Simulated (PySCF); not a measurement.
Gas-phase reaction: 2 AlH + 3 Cl2 + 2 H + 2 O → 2 AlCl3.H2O

Method: PySCF energies plus ideal-gas RRHO corrections (1 bar). † marks an energy on the PBE0/def2-TZVP geometry and frequencies; other levels use their own. 6-31G* has spherical d functions here. Open shells (unrestricted): H (multiplicity 2), O (multiplicity 3, electronic degeneracy 9); the rest are closed-shell singlets. Spin-orbit splitting is ignored; it lowers the true energy and changes the entropy of O. B3LYP is the form with VWN-RPA correlation. Adducts (AlCl3.H2O) have no counterpoise correction, and HF, PBE, BLYP, B3LYP and PBE0 lack dispersion. AlCl3.H2O: computed as isolated molecules; such fragments, hydroxides, amides, oligomers or adducts are transient or little studied in the gas. The harmonic model lacks anharmonicity and excited electronic states, which grow with temperature; levels with a mode under 35 cm⁻¹ are left out. Soft modes under 120 cm⁻¹ make the harmonic entropy rough for AlCl3.H2O.

ΔH° and ΔS° at 298 K: B3LYP/6-31G* -3175 kJ, -848 J/K; BLYP/def2-TZVP† -3101 kJ, -842 J/K; PBE/def2-SVP -3317 kJ, -850 J/K; PBE/def2-TZVP† -3210 kJ, -842 J/K; PBE0/def2-SVP† -3340 kJ, -842 J/K; PBE0/def2-TZVP -3233 kJ, -842 J/K.

With the heat capacities included, give log10 K (1 bar) at 500, 800, 1000, 1400, 2000 K from B3LYP/6-31G*, BLYP/def2-TZVP†, PBE/def2-SVP, PBE/def2-TZVP†, PBE0/def2-SVP†, PBE0/def2-TZVP.


```
T (K)  B3LYP/6-31G*  BLYP/def2-TZVP†  PBE/def2-SVP  PBE/def2-TZVP†  PBE0/def2-SVP†  PBE0/def2-TZVP
-----  ------------  ---------------  ------------  --------------  --------------  --------------
500           287.3            279.9         302.0           291.3           304.9           293.7
800           162.8            158.4         172.0           165.5           174.0           167.0
1000          121.4            117.9         128.7           123.6           130.3           124.8
1400           74.0             71.7          79.2            75.7            80.6            76.6
2000           38.7             37.1          42.3            40.0            43.3            40.6
```
